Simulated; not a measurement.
## Pt(100) / 3 layers Rh(100) / Pt(100): resistance against film thickness

Wanted: interface resistance and thickness dependence for Pt(100) / 3 layers Rh(100) / Pt(100).

Program: an electronic-structure code. Level of theory: plane-wave DFT, PBEsol, PAW files; ballistic transport by layer matching (Landauer), zero bias; PAW set soft_1. Results are calculated unless marked as measured.

**1. Starting point**

The cell holds 12 atoms: 9 Pt and 3 Rh. Cell: a = 2.773 Å, b = 2.773 Å, c = 23.013 Å, α = 90.0°, β = 90.0°, γ = 90.0°. It derives from Pt and Rh. Regions: lead, 9 atoms (9 Pt); films, 3 atoms (3 Rh). The structure is stacked along c, and the current runs across the ab planes.

**2. With 3 layers**

The film is laid into the lead at the lead's in-plane lattice, and the cell closes on the lead's own image. The mesh across the current, 26×26, is finer than the density's, because channels open and close sharply across the zone. Energies from -1 to 1 eV in steps of 0.036 eV cover the slope of the Fermi function at 300 K, so the program can form a conductance.

Input file input.yaml:

```yaml
crystal:
  lattice:
    - [2.7731313745, 0.0, 0.0]
    - [0.0, 2.7731313745, 0.0]
    - [0.0, 0.0, 23.0126538584]
  atoms:
    - { symbol: Pt, position: [0.0, 0.0, 0.0426048211] }
    - { symbol: Pt, position: [0.5, 0.5, 0.1278144632] }
    - { symbol: Pt, position: [0.0, 0.0, 0.2130241054] }
    - { symbol: Pt, position: [0.5, 0.5, 0.2982337475] }
    - { symbol: Rh, position: [0.0, 0.0, 0.379690772] }
    - { symbol: Rh, position: [0.5, 0.5, 0.4573951789] }
    - { symbol: Rh, position: [0.0, 0.0, 0.5350995858] }
    - { symbol: Pt, position: [0.5, 0.5, 0.6165566104] }
    - { symbol: Pt, position: [0.0, 0.0, 0.7017662525] }
    - { symbol: Pt, position: [0.5, 0.5, 0.7869758946] }
    - { symbol: Pt, position: [0.0, 0.0, 0.8721855368] }
    - { symbol: Pt, position: [0.5, 0.5, 0.9573951789] }
kpoints:
  mp_grid: { grid: [13, 13, 2] }
hamiltonian:
  xc: pbesol
  pseudopotentials: { kind: paw, paw: { folder: soft_1 }, xc_functional: pbe }
scf:
  occupations: { method: fermi_dirac, width: 0.1 }
output:
  transmission: { leads: [[0, 1]], kmesh: [26, 26], e_range: [-1.0, 1.0], de: 0.036 }
  write_potential: true
  write_density: true
  volumetric_format: npy
  elf: true
```

On the command line:

```bash
$ dft run input.yaml --threads 4 --pin off --max-ram 8192MiB --backend cpu --events-out ev --progress --plain --runs-dir out
```

Numbers of over 12 decimals in the logs are rounded to 6 here.

The program printed:

```text
Engine: dft, aarch64-unknown-linux-gnu
Pseudopotentials: kind: paw
Pseudopotential: Pt, paw, valence charge 18, recommended cutoff 420 eV (normal), soft_1/Pt.paw
Pseudopotential: Rh, paw, valence charge 17, recommended cutoff 420 eV (normal), soft_1/Rh.paw
Functional definition: PBEsol
  exchange = pbesol_x
  correlation = pbesol_c
Crystal: 12 atoms, lattice volume = 176.973 Å³
Basis set: ecut = 420 eV, 3537 PW (Γ)
Bands: 128, of which v1, the nominal top of the filled ones, is band 107 counted from 1 (106 counted from 0)
Symmetry: 16 space group operations
Space group: P4/mmm (ITA 123), of the structure as read, at distance tolerance 5.6e-5 Å
k-points: 56 of 338
Non-local potential: Pt, projectors of the file, l = 0: 3, l = 1: 2, l = 2: 2, l = 3: 1
Non-local potential: Rh, projectors of the file, l = 0: 3, l = 1: 2, l = 2: 2, l = 3: 1
PAW form: soft (Blöchl's): semilocal exchange-correlation on the pseudo side does not see the compensation charge
PAW frozen core: Pt, regenerated for the run's functional, and the local potential with it (the file was generated under x = pbe(κ = 0.804, μ = 0.219515), c = pbe(β = 0.066725))
PAW frozen core: Rh, regenerated for the run's functional, and the local potential with it (the file was generated under x = pbe(κ = 0.804, μ = 0.219515), c = pbe(β = 0.066725))
PAW one-centre angular grid: Pt, 590 points (default); XC on 64 Gauss nodes
PAW one-centre angular grid: Rh, 590 points (default); XC on 64 Gauss nodes
Initial density: superposition of atomic densities (chi_scale 0.1, normalization cell)
Initial wavefunctions: pseudopotential atomic-orbital guess
Functional: x = pbesol(κ = 0.804, μ = 0.123457), c = pbesol(β = 0.046)
SCF iter   1: F=—  HF=-130492.795217 eV  |F-HF|=—  |Δ(HF+E_count)|=         —  Δρ=1.26e-1  dr2=4.35e2  ethr=3.10e-3  ⟨swp⟩=4.8  Hψ=21430  notcnv=0  defer=176
preconditioner: auto → Kerker (q_TF=auto, 2.814 Å⁻¹)  [metal: Δε(μ)=0.008 eV  Ē_g=8.161 eV  σ=0.100 eV  W_gap=0.02  n_scr=72 (ndim 8)  ℏωp=30.2 eV  f_vac=0.000  D(μ)=17.22/eV (n_scr^D=206)]
SCF iter   2: F=—  HF=-130487.157189 eV  |F-HF|=—  |Δ(HF+E_count)|=    5.64e0  Δρ=6.26e-2  dr2=1.33e2  ethr=3.10e-3  ⟨swp⟩=2.0  Hψ=11881  notcnv=0  defer=354
SCF iter   3: F=—  HF=-130485.181003 eV  |F-HF|=—  |Δ(HF+E_count)|=    1.98e0  Δρ=1.16e-2  dr2=7.98e-1  ethr=3.10e-3  ⟨swp⟩=2.3  Hψ=10823  notcnv=0  defer=354
SCF iter   4: F=—  HF=-130485.121221 eV  |F-HF|=—  |Δ(HF+E_count)|=   5.98e-2  Δρ=5.57e-3  dr2=1.85e0  ethr=3.75e-4  ⟨swp⟩=1.9  Hψ=8647  notcnv=0  defer=361  recentre
SCF iter   5: F=—  HF=-130485.111840 eV  |F-HF|=—  |Δ(HF+E_count)|=   9.38e-3  Δρ=1.32e-3  dr2=1.44e-1  ethr=3.75e-4  ⟨swp⟩=1.0  Hψ=6775  notcnv=0  defer=361
SCF iter   6: F=—  HF=-130485.110621 eV  |F-HF|=—  |Δ(HF+E_count)|=   1.22e-3  Δρ=3.21e-4  dr2=2.17e-3  ethr=6.75e-5  ⟨swp⟩=1.0  Hψ=6775  notcnv=0  defer=361
SCF iter   7: F=—  HF=-130485.110570 eV  |F-HF|=—  |Δ(HF+E_count)|=   5.07e-5  Δρ=8.12e-5  dr2=2.88e-5  ethr=1.02e-6  ⟨swp⟩=1.0  Hψ=6775  notcnv=0  defer=361
SCF iter   8: F=—  HF=-130485.110586 eV  |F-HF|=—  |Δ(HF+E_count)|=   1.59e-5  Δρ=3.43e-5  dr2=2.25e-5  ethr=1.35e-8  ⟨swp⟩=2.2  Hψ=8844  notcnv=0  defer=361
SCF iter   9: F=—  HF=-130485.110586 eV  |F-HF|=—  |Δ(HF+E_count)|=   3.16e-7  Δρ=7.23e-6  dr2=4.79e-7  ethr=1.06e-8  ⟨swp⟩=1.0  Hψ=6775  notcnv=0  defer=361
SCF iter  10: F=-130485.110586 eV  HF=-130485.110586 eV  |F-HF|=3.94e-8  |Δ(HF+E_count)|=   2.58e-8  Δρ=2.34e-6  dr2=4.23e-8  ethr=4.69e-11  ⟨swp⟩=8.3  Hψ=19440  notcnv=0
SCF 1 converged in 10 iterations: F = -130485.110586 eV  dr2 = 4.23e-8
  greatest PAW one-centre occupation: 1.000 electrons in one spin orbital (limit 2), on the Pt atom at site 7 (counted from 0), in its partial waves of l = 0
transmission: 453 of 4515 steps passed
transmission: 903 of 4515 steps passed
[...]
transmission: 4515 of 4515 steps passed
SCF converged after 10 iterations
Free energy (F): -130485.110586 eV
Harris-Foulkes:  -130485.110586 eV  (|F-HF|=3.94e-8)
Internal energy: -130484.473160 eV  (E = F + TS)
E sigma→0 (E₀):  -130484.791873 eV
Entropy (-TS):   -0.637426 eV (-53.119 meV/atom)
Fermi energy:    23.014580 eV
--- Per-component energies (eV) ---
  E_band       = -1448.398184
  E_kinetic    = 6982.106772
  E_local      = -17322.835401  (includes V_loc(G=0)·N_el)
  E_nonlocal   = 2764.969079
  E_hartree    = 6536.317733
  E_xc         = -2681.724900
  E_vxc        = -3197.098380  (∫ρ·V_xc dr)
  E_paw        = -94733.031130  (= ΣΔE_a)
  E_vpaw       = -3748.188891  (= ΣTr[D̂ρ^β])
  E_aug_tail   = 0.010491  (compensation charges beyond the density's cutoff)
  E_ewald      = -32033.697686
  E_core_change = 3.411883  (= ΣΔE_core)
  E_smearing   = -0.637426  (= −TS)
  E_closure    = -0.000000  (closes the sum)
  Σ components = -130485.110586   (vs F -130485.110586, Δ=0.00e0)
--- Band table (eV; the first three rows and the last of 56) ---
  k-point 0: bands = [... 103 lower, 22.1431, 22.2241, 22.2322, 22.6028, 22.6951, 22.9559, 22.9723, 23.0661, ... 17 higher]
  k-point 1: bands = [... 103 lower, 22.4790, 22.6128, 22.6166, 22.6166, 22.6192, 22.6614, 22.6614, 22.8202, ... 17 higher]
  k-point 2: bands = [... 103 lower, 22.2056, 22.2828, 22.3399, 22.6036, 22.6128, 22.8184, 22.8382, 22.8738, ... 17 higher]
  k-point 55: bands = [... 103 lower, 23.4116, 23.4823, 23.5476, 23.5659, 23.6872, 25.1910, 25.3661, 25.9343, ... 17 higher]
--- Transmission ---
  basis      : 69 plane waves across, 43 finite elements along
  points     : 105, standing for a mesh of 26 x 26
  filling    : by the input's occupations and mesh, since the crystals that have channels conduct as metals do. If one of these is a semiconductor, that mesh has misplaced its level
  energies   : 56 from -1.000000 to 0.980000 eV about the Fermi level, 0.036000 eV apart; the leads are filled to 0.000000 eV, and channels, transmission and decay are at 0.008000 eV
  crystal 0  : Pt1, at the sites [0, 1], period 1.9609 Å, over 17.65 Å; its Hamiltonian steps by up to 6.5 meV
    offset         : up to 0.0000 Å between an atom of the period and one for which it stands
    filled         : 11.6 meV over the level at which it is neutral
    channels       : 2.153846e0 a spin
    conductance    : 2.1873e15 S/m² at 300 K; may be off by some 0.0 % by where its bands' edges are placed, 5.0 % from the k-mesh, 2.0 % from the distance to neutral
    slowest decay  : 0.0286 /Å at (0.4615, 0.3846)
  junction   : crystal 0 to crystal 0, -0.70 to 20.35 Å
    transmission   : 1.510191e0 a spin
    conductance    : 1.5321e15 S/m² at 300 K (1.6023e15 on every other point, 1.5268e15 on every other energy)
    error estimate : 0.3 % from the energy spacing and 0.4 % from band edges of the leads and from resonances (wavevectors taken as independent; lower de), 5.1 % from the k-mesh, 4.4 % from the steps of its leads' Hamiltonians or their offsets (lay more layers), 2.0 % from the distance to neutral
    resistance     : 1.9553e-4 Ω µm² beyond half of each lead's own
```

It took 3.4 min on 4 threads of Arm Neoverse V1, shared host; peak memory 1.2 GiB.

The column dr2 measures how far the density is from self-consistency, as an energy; F and HF (Harris–Foulkes) agree once it is small.

This step gave:

```yaml
free_energy: -130485.1106 eV
energy_at_zero_smearing: -130484.7919 eV
fermi_energy: 23.01 eV
cell_area: 7.690 Å²
step_of_the_lead_s_potential: 6.5 meV
ballistic_conductance_of_the_lead: 2.19e15 S/m²
estimated_errors_of_the_lead_s_conductance: 0, 5, 2 % (band edges, k-mesh, distance from neutral)
lead_conductance_per_cell: 2.171 G₀
conductance_of_the_junction: 1.53e15 S/m²
junction_conductance_per_cell: 1.521 G₀
estimated_errors_of_the_junction_s_conductance: 0.3, 0.4, 5.1, 4.4, 2 % (energy step, band edges, k-mesh, leads' steps, distance from neutral)
area_resistance_that_the_stack_adds_contact_term_taken_off_spin_by_spin: 0.1955 fΩ m²
```

Per spin. The transmission, zone mean by energy, zero at the Fermi level:

| energy (eV) | transmission, zone mean |
| --- | --- |
| -1.000 | 1.38 |
| -0.928 | 1.41 |
| -0.856 | 1.41 |
| -0.784 | 1.34 |
| -0.712 | 1.35 |
| -0.676 | 1.38 |
| -0.604 | 1.43 |
| -0.532 | 1.52 |
| -0.460 | 1.58 |
| -0.388 | 1.65 |
| -0.316 | 1.70 |
| -0.244 | 1.74 |
| -0.172 | 1.75 |
| -0.100 | 1.70 |
| -0.028 | 1.62 |
| 0.008 | 1.51 |
| 0.080 | 1.26 |
| 0.152 | 1.10 |
| 0.224 | 0.934 |
| 0.296 | 0.882 |
| 0.368 | 0.809 |
| 0.440 | 0.729 |
| 0.512 | 0.717 |
| 0.584 | 0.740 |
| 0.656 | 0.759 |
| 0.692 | 0.763 |
| 0.764 | 0.772 |
| 0.836 | 0.776 |
| 0.908 | 0.777 |
| 0.980 | 0.775 |

Per spin. Open channels, zone mean, lead against energy, zero at the Fermi level:

| energy (eV) | open channels, zone mean, lead |
| --- | --- |
| -1.000 | 1.95 |
| -0.964 | 1.99 |
| -0.892 | 1.96 |
| -0.856 | 1.98 |
| -0.784 | 1.98 |
| -0.748 | 1.90 |
| -0.676 | 1.96 |
| -0.640 | 1.99 |
| -0.568 | 2.08 |
| -0.532 | 2.11 |
| -0.460 | 2.15 |
| -0.424 | 2.24 |
| -0.352 | 2.36 |
| -0.316 | 2.31 |
| -0.244 | 2.41 |
| -0.208 | 2.44 |
| -0.136 | 2.38 |
| -0.100 | 2.50 |
| -0.028 | 2.31 |
| 0.008 | 2.15 |
| 0.080 | 1.71 |
| 0.116 | 1.63 |
| 0.188 | 1.35 |
| 0.224 | 1.30 |
| 0.296 | 1.14 |
| 0.332 | 1.13 |
| 0.404 | 1.03 |
| 0.440 | 1.03 |
| 0.512 | 0.854 |
| 0.548 | 0.865 |
| 0.620 | 0.901 |
| 0.656 | 0.889 |
| 0.728 | 0.859 |
| 0.764 | 0.859 |
| 0.836 | 0.859 |
| 0.872 | 0.859 |
| 0.944 | 0.859 |
| 0.980 | 0.859 |

Transmission over k1 and k2. At 0.0080 eV from the Fermi level.

Ten even steps from '0' (0.00) to '9' (2.87):
```
62003456643206023466543002
00233553100068600013553320
00306665566669666655666030
03366665633347433365666633
44566666663367633666666654
55566666665378735666666655
66355666666677766666665536
76156666666666666666666516
74063666666666666666663604
63063356666666666666533603
52063336666553556666333602
20664677666567656667764660
16897787666379736667877986
20664677666567656667764660
52063336666553556666333602
63063356666666666666533603
74063666666666666666663604
76156666666666666666666516
66355666666677766666665536
55566666665378735666666655
44566666663367633666666654
03366665633347433365666633
00306665566669666655666030
00233553100068600013553320
62003456643206023466543002
66000456776521256776540006
```
Columns: k1 (b1) from -0.5 to 0.462; rows upwards: k2 (b2) from -0.5 to 0.462.

Open channels over k1 and k2. At 0.0080 eV from the Fermi level.

Ten even steps from '_' (0.00) to '@' (4.00):
```
++::::__####@@@@@@@@++++++@@++++++@@@@@@@@####__::::
__::::########++++______++@@++______++++########::::
____##++++++++##++++++++++@@++++++++++##++++++++##__
++####++++++++++++::::::######::::::++++++++++++####
@@####++++++++++++++::::######::::++++++++++++++####
@@@@##++++++++++++++++::######::++++++++++++++++##@@
@@@@++##++++++++++++++++######++++++++++++++++##++@@
@@@@++++++++++++++++++++++++++++++++++++++++++++++@@
@@@@__++::++++++++++++++++++++++++++++++++++::++__@@
@@++__++::::++++++++++++++++++++++++++++++::::++__++
++++__++::::::++++++++++++++++++++++++++::::::++__++
++++++++########++++++++++##++++++++++########++++++
++@@@@@@########++++++++##@@##++++++++########@@@@@@
++++++++########++++++++++##++++++++++########++++++
++++__++::::::++++++++++++++++++++++++++::::::++__++
@@++__++::::++++++++++++++++++++++++++++++::::++__++
@@@@__++::++++++++++++++++++++++++++++++++++::++__@@
@@@@++++++++++++++++++++++++++++++++++++++++++++++@@
@@@@++##++++++++++++++++######++++++++++++++++##++@@
@@@@##++++++++++++++++::######::++++++++++++++++##@@
@@####++++++++++++++::::######::::++++++++++++++####
++####++++++++++++::::::######::::::++++++++++++####
____##++++++++##++++++++++@@++++++++++##++++++++##__
__::::########++++______++@@++______++++########::::
++::::__####@@@@@@@@++++++@@++++++@@@@@@@@####__::::
@@++____++@@@@@@@@@@@@++++++++++@@@@@@@@@@@@++____++
```
Columns: k1 (b1) from -0.5 to 0.462; rows upwards: k2 (b2) from -0.5 to 0.462.

ELF in the ca plane at fractional y = 0.000, with atoms of Pt and Rh within 0.2 Å of it. It is the smooth field of the valence electrons, not physical close to the nuclei.

Values, 5 rows by 16 columns, each cell a mean:
```
0.47 0.52 0.22 0.20 0.48 0.50 0.21 0.19 0.57 0.49 0.21 0.31 0.65 0.31 0.18 0.37
0.29 0.32 0.25 0.25 0.30 0.31 0.25 0.25 0.28 0.27 0.26 0.25 0.32 0.23 0.25 0.26
0.26 0.26 0.26 0.26 0.26 0.26 0.26 0.28 0.24 0.26 0.27 0.27 0.24 0.26 0.28 0.25
0.35 0.39 0.23 0.23 0.36 0.38 0.23 0.23 0.37 0.33 0.24 0.25 0.44 0.24 0.23 0.29
0.51 0.55 0.22 0.19 0.52 0.54 0.21 0.19 0.64 0.55 0.20 0.34 0.71 0.35 0.16 0.41
```
Columns run along c (16.0 Å, from fractional 0.00 to 0.70 of the cell), rows up along a (2.8 Å). Atoms in or near the plane, at fractional coordinates: Pt at (0.04, 0.00), Pt at (0.21, 0.00), Rh at (0.38, 0.00), Rh at (0.54, 0.00).

Valence density in the ca plane at fractional y = 0.000, with atoms of Pt and Rh within 0.2 Å of it. It is the smooth field of the valence electrons, not physical close to the nuclei.

Ten even steps from '0' (0 e/Å³) to '9' (13 e/Å³), each cell a mean:
```
03663000000146630000001585100000168510000003
01331000000013210000000232000000023200000001
00000000000000000000000000000000000000000000
00000000000000000000000000000000000000000000
00000000000000000000000000000000000000000000
00110000000001100000000111000000011100000000
02552000000035520000001464100000146310000002
14774000000157730000002797200000279620000004
```
Columns run along c (16.0 Å, from fractional 0.00 to 0.70 of the cell), rows up along a (2.8 Å). Atoms in or near the plane, at fractional coordinates: Pt at (0.04, 0.00), Pt at (0.21, 0.00), Rh at (0.38, 0.00), Rh at (0.54, 0.00).

Electrostatic potential energy in the ca plane at fractional y = 0.000, with atoms of Pt and Rh within 0.2 Å of it. With pseudopotentials it is smooth inside the atoms' cores, unlike the true potential.

Ten even steps from '0' (-51 eV) to '9' (26 eV), each cell a mean:
```
72002799999610027999994101499998400159999972
85225899999842358999997424799999732479999985
98778999999987789999999878999999987899999998
99999999999999999999999999999999999999999999
99889999999998899999999989999999998999999999
96446999999864579999998646899999854689999997
73113799999721138999995202599999510269999973
61001699999510027999984000489998400048999961
```
Columns run along c (16.0 Å, from fractional 0.00 to 0.70 of the cell; values clipped at the 3rd and 97th percentile), rows up along a (2.8 Å). Atoms in or near the plane, at fractional coordinates: Pt at (0.04, 0.00), Pt at (0.21, 0.00), Rh at (0.38, 0.00), Rh at (0.54, 0.00).

The lead's potential steps by 6.5 meV from period to period, small in itself. The program estimates the junction's conductance to 5.1 % from the k-mesh, 2 % from the leads' distance from neutral and 4.4 % from their steps.

By hand: 1/G − 1/G_lead = 1/1.532 − 1/2.187 = 0.196 fΩ m² with G in 10¹⁵ S/m².

**3. With 5 layers, k-mesh 13×13×1, film layers 5**

The stack now holds 5 film layers; the k-mesh follows the cell, and the energies span -0.27 to 0.27 eV.

System of this step: Pt(100) / 5 layers Rh(100) / Pt(100). The cell holds 14 atoms: 9 Pt and 5 Rh. Its edges and angles: a = 2.773 Å, b = 2.773 Å, c = 26.589 Å, α = 90.0°, β = 90.0°, γ = 90.0°. It derives from Pt and Rh. Regions: lead, 9 atoms (9 Pt); films, 5 atoms (5 Rh). The structure is stacked along c, and the current runs across the ab planes.

Input file input.yaml:

```yaml
crystal:
  lattice:
    - [2.7731313745, 0.0, 0.0]
    - [0.0, 2.7731313745, 0.0]
    - [0.0, 0.0, 26.5890230974]
  atoms:
    - { symbol: Pt, position: [0.0, 0.0, 0.0368742393] }
    - { symbol: Pt, position: [0.5, 0.5, 0.1106227178] }
    - { symbol: Pt, position: [0.0, 0.0, 0.1843711964] }
    - { symbol: Pt, position: [0.5, 0.5, 0.258119675] }
    - { symbol: Rh, position: [0.0, 0.0, 0.3286202836] }
    - { symbol: Rh, position: [0.5, 0.5, 0.3958730221] }
    - { symbol: Rh, position: [0.0, 0.0, 0.4631257607] }
    - { symbol: Rh, position: [0.5, 0.5, 0.5303784993] }
    - { symbol: Rh, position: [0.0, 0.0, 0.5976312379] }
    - { symbol: Pt, position: [0.5, 0.5, 0.6681318465] }
    - { symbol: Pt, position: [0.0, 0.0, 0.741880325] }
    - { symbol: Pt, position: [0.5, 0.5, 0.8156288036] }
    - { symbol: Pt, position: [0.0, 0.0, 0.8893772822] }
    - { symbol: Pt, position: [0.5, 0.5, 0.9631257607] }
kpoints:
  mp_grid: { grid: [13, 13, 1] }
hamiltonian:
  xc: pbesol
  pseudopotentials: { kind: paw, paw: { folder: soft_1 }, xc_functional: pbe }
scf:
  occupations: { method: fermi_dirac, width: 0.1 }
output:
  transmission:
    leads: [[0, 1]]
    kmesh: [26, 26]
    e_range: [-0.27, 0.27]
    de: 0.036
  write_potential: true
  write_density: true
  volumetric_format: npy
```

The program printed:

```text
[...]
Crystal: 14 atoms, lattice volume = 204.476 Å³
Basis set: ecut = 420 eV, 4061 PW (Γ)
Bands: 149, of which v1, the nominal top of the filled ones, is band 124 counted from 1 (123 counted from 0)
Symmetry: 16 space group operations
[...]
k-points: 28 of 169
[...]
--- Transmission ---
  basis      : 69 plane waves across, 48 finite elements along
  points     : 105, standing for a mesh of 26 x 26
[...]
filled         : 11.4 meV over the level at which it is neutral
    channels       : 2.125740e0 a spin
[...]
slowest decay  : 0.0258 /Å at (0.4615, 0.0385)
  junction   : crystal 0 to crystal 0, -0.70 to 23.93 Å
    transmission   : 1.333905e0 a spin
[...]
resistance     : 2.7320e-4 Ω µm² beyond half of each lead's own
[key lines of the parts left out:]
SCF converged after 11 iterations
Free energy (F): -143162.640664 eV
Fermi energy:    22.909120 eV
```

The job ended after 2 min (4 threads; peak memory 1.2 GiB).

This step gave:

```
free energy                                                                : -143162.6407 eV
energy at zero smearing                                                    : -143162.2822 eV
Fermi energy                                                               : 22.91 eV
step of the lead's potential                                               : 8 meV
estimated errors of the lead's conductance                                 : 0, 5, 1.9 % (band edges, k-mesh, distance from neutral)
conductance of the junction                                                : 1.37e15 S/m²
junction conductance per cell                                              : 1.359 G₀
estimated errors of the junction's conductance                             : 0.3, 0.1, 5, 5.5, 1.6 % (energy step, band edges, k-mesh, leads' steps, distance from neutral)
area resistance that the stack adds (contact term taken off, spin by spin) : 0.2732 fΩ m²
```

Per spin. The transmission, zone mean by energy, zero at the Fermi level:

| energy (eV) | transmission, zone mean |
| --- | --- |
| -0.270 | 1.52 |
| -0.234 | 1.55 |
| -0.198 | 1.55 |
| -0.162 | 1.52 |
| -0.126 | 1.46 |
| -0.090 | 1.46 |
| -0.054 | 1.47 |
| -0.018 | 1.42 |
| 0.018 | 1.33 |
| 0.054 | 1.23 |
| 0.090 | 1.11 |
| 0.126 | 1.06 |
| 0.162 | 1.03 |
| 0.198 | 0.981 |
| 0.234 | 0.945 |
| 0.270 | 0.930 |

The conductance of the junction is 1.4e15 S/m², 11 % under the 1.5e15 S/m² of the last finished run.

(Continued in part 2 of 2.)

[Logs are printed without paths, hosts, clocks, repeated set-up lines and the standing remarks that a program may print on its own settings, such as how far it seeks lower states.]

[Hosts, paths, dates, database ids (printed as entryN), source tags and the programs' standing remarks are cut or masked in the printed files.]
